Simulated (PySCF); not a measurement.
Gas-phase reaction: 4 H2CSiH2 + 4 C3H8 → 4 (CH3)3SiH + C4H8 (isobutene)

Method: PySCF energies plus ideal-gas RRHO corrections (1 bar). † marks an energy on the PBE0/def2-TZVP geometry and frequencies. All species are closed-shell singlets. B3LYP is the form with VWN-RPA correlation. H2CSiH2: computed as isolated molecules; such fragments, hydroxides, amides, oligomers or adducts are transient or little studied in the gas. The harmonic model lacks anharmonicity and excited electronic states, which grow with temperature; levels with a mode under 35 cm⁻¹ are left out. Internal rotation in C3H8, (CH3)3SiH, C4H8 (isobutene) is treated as a harmonic vibration of one conformer, which makes the entropy rough.

ΔH° and ΔS° at 298 K: B3LYP/def2-TZVP† -901 kJ, -439 J/K; BLYP/def2-TZVP† -835 kJ, -439 J/K; PBE/def2-TZVP† -920 kJ, -439 J/K.

Question: With the heat capacities included, give log10 K (1 bar) at 500, 600, 1000, 1400, 1800 K from B3LYP/def2-TZVP†, BLYP/def2-TZVP†, PBE/def2-TZVP†.

Answer: 
```tsv
T (K)	B3LYP/def2-TZVP†	BLYP/def2-TZVP†	PBE/def2-TZVP†
500	71.5	64.6	73.5
600	56.1	50.3	57.7
1000	25.6	22.1	26.6
1400	12.8	10.4	13.5
1800	5.9	4.0	6.5
```
